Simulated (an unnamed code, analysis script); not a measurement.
**Integrating the holding field of TiAu**

For TiAu, rebuild E(M) from the holding fields alone, and find where a free run should settle.

Main program and level: unnamed code; PBE, PAW set soft_2.

**1. Starting point**

Symmetry: Pm-3m, No. 221, cubic system. The conventional cell has a = 3.254 Å, b = 3.254 Å, c = 3.254 Å, α = 90.00°, β = 90.00°, γ = 90.00°. Nearest to Ti lie 8 Au at 2.82 Å. Nearest to Au lie 8 Ti at 2.82 Å. Farther neighbours are not listed.

**2. One of the runs**

File input.yaml:

```yaml
crystal:
  lattice:
    - [3.254, 0.0, 0.0]
    - [0.0, 3.254, 0.0]
    - [0.0, 0.0, 3.254]
  atoms:
    - { symbol: Ti, position: [0.5, 0.5, 0.5], spin: 0.357 }
    - { symbol: Au, position: [0.0, 0.0, 0.0] }
magnetization:
  spin_polarized: true
  initial_magnetization: 0.357
  spin_locking: { lock_magnetization: hard }
kpoints:
  mp_grid: { grid: [10, 10, 10] }
hamiltonian:
  xc: pbe
scf:
  occupations: { method: fermi_dirac, width: 0.1 }
  max_iter: 120
  convergence: { dr2_threshold: 1.0e-08 }
basis:
  ecutwfc: 420.0
```

Run with:

```console
> dft run input.yaml --threads 1 --pin off --max-ram 2048MiB --backend cpu --events-out ev --progress --plain --runs-dir out
```

Numbers of over 12 decimals in the logs are rounded to 6 here.

The program printed:

```text
Engine: dft, aarch64-unknown-linux-gnu
Pseudopotentials: kind: paw
Pseudopotential: Ti, paw, valence charge 12, recommended cutoff 420 eV (normal), Ti.paw
Pseudopotential: Au, paw, valence charge 19, recommended cutoff 420 eV (normal), Au.paw
Functional definition: PBE
  parameter kappa = 0.804
  parameter beta = 0.066725
  exchange = pbe_x(kappa = kappa, mu = beta*pi^2/3)
[...]
E_nonlocal   = 78.852040
  E_hartree    = 1120.270065
  E_xc         = -326.534266
  E_vxc        = -398.608073  (∫ρ·V_xc dr)
  E_paw        = -10752.253890  (= ΣΔE_a)
  E_vpaw       = -529.619137  (= ΣTr[D̂ρ^β])
  E_aug_tail   = 0.001558  (compensation charges beyond the density's cutoff)
  E_ewald      = -3979.413339
  E_smearing   = -0.106034  (= −TS)
  E_closure    = 0.000000  (closes the sum)
  Σ components = -15649.686784   (vs F -15649.686784, Δ=0.00e0)
[key lines of the parts left out:]
SCF converged after 12 iterations
Magnetization: 0.3570 μB (15.6785 up, 15.3215 down)
Free energy (F): -15649.686784 eV
Fermi energy:    17.355950 (↑ 17.336782, ↓ 17.375118) eV
```

The job ended after 5 s (1 thread of Arm Neoverse V2, shared host; peak memory 0.34 GiB).

**3. The table**

The runs differ in the fixed total moment M alone. Energies count from a run without spin. The field is B = (E_F↑ − E_F↓)/2μB.

| M (μB a cell) | E (meV a cell) | B (T) |
| --- | --- | --- |
| 0.357 | -3.93 | -331 |
| 0.714 | ? | -230 |
| 1.071 | -9.65 | 441 |
| 1.429 | 16.43 | 2408 |
| 1.786 | 95.07 | 5080 |
| 2.143 | 224.96 | 7652 |
| 2.5 | 422.31 | 11646 |

Wanted: E at M = 0.714 μB.

**4. The relation**

Moving δN electrons from the down to the up channel costs (E_F↑ − E_F↓) δN and raises M by 2 μB δN, so dE/dM = (E_F↑ − E_F↓)/2μB = B, and one tesla is 0.05788 meV per μB. Between neighbours the trapezoid rule gives ΔE ≈ ½ (B₁ + B₂) ΔM × 0.05788:

| from M | to M | ΔE by the rule (meV) | ΔE of the runs (meV) |
| --- | --- | --- | --- |
| 0.357 | 0.714 | -5.80 | ? |
| 0.714 | 1.071 | 2.18 | ? |
| 1.071 | 1.429 | 29.52 | 26.08 |
| 1.429 | 1.786 | 77.37 | 78.64 |
| 1.786 | 2.143 | 131.56 | 129.90 |
| 2.143 | 2.5 | 199.40 | 197.35 |

So E(0.714) ≈ -3.93 + ½ × (-331 + -230) × 0.357 × 0.05788 = -9.728 meV.

**5. Where the field vanishes**

B changes sign from negative to positive between 0.714 and 1.071 μB, a minimum of E. Linear interpolation puts B = 0 at M = 0.714 + 230 × 0.357 / 671 = 0.836 μB.

**6. Outcome**

```yaml
predicted_energy: -9.73 meV
computed_energy: -10.6 meV
moment_at_b_0_by_hand_and_by_a_free_run: 0.836 and 0.884 μB
```

**Reading.** The rule predicts -9.728 meV, and the run gave -10.59 meV; the trapezoid rule takes B as linear between the points. A free run settled at 0.884 μB, against 0.836 μB by hand. Only parallel starts were used; spin–orbit coupling and spin fluctuations are left out. Energies are free energies at a smearing of 0.1 eV, and with partly filled levels differences shift, at times strongly, as the smearing goes to zero.

[Logs and program files are shortened in this print: banners, set-up blocks, solver, clock and traceback lines can be left out without a mark of their own.]

[Logs are printed without paths, hosts, clocks, repeated set-up lines and the standing remarks that a program may print on its own settings, such as how far it seeks lower states.]

[Hosts, paths, dates, database ids (printed as entryN), source tags and the programs' standing remarks are cut or masked in the printed files.]
